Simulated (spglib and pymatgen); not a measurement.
Space group Pmna (No. 53); a = 5.4157 Å, b = 15.9511 Å, c = 5.4884 Å, α = β = γ = 90.00°

| atom | site | symmetry | x | y | z |
|---|---|---|---|---|---|
| Sr | 4h | m.. | 0.0000 | 0.2210 | 0.0033 |
| Y | 2a | 2/m.. | 0.0000 | 0.0000 | 0.0000 |
| Cu | 2d | 2/m.. | 0.5000 | 0.5000 | 0.5000 |
| Cu | 4h | m.. | 0.0000 | 0.1039 | 0.5008 |
| Pb | 4h | m.. | 0.0000 | 0.3886 | 0.4932 |
| O | 4h | m.. | 0.0000 | 0.2514 | 0.5117 |
| O | 4h | m.. | 0.0000 | 0.3850 | 0.0667 |
| O | 4g | .2. | 0.2500 | 0.9093 | 0.2500 |
| O | 4g | .2. | 0.2500 | 0.0923 | 0.2500 |

Problem. How many optical modes are there at Γ, of which symmetry, and which show in IR and Raman spectra?

Solution. Point group mmm, 32 atoms in the primitive cell, 96 modes. Γ = 12Ag + 9B1g + 7B2g + 14B3g + 9Au + 18B1u + 16B2u + 11B3u. Acoustic: B1u + B2u + B3u. IR active: 17B1u + 15B2u + 10B3u. Raman active: 12Ag + 9B1g + 7B2g + 14B3g. Silent: 9Au. (Labels as in phonopy's character tables, standard setting.)

Structure: Materials Project mp-1198573, relaxed with DFT. (spglib and pymatgen; tolerance 0.01 Å.)
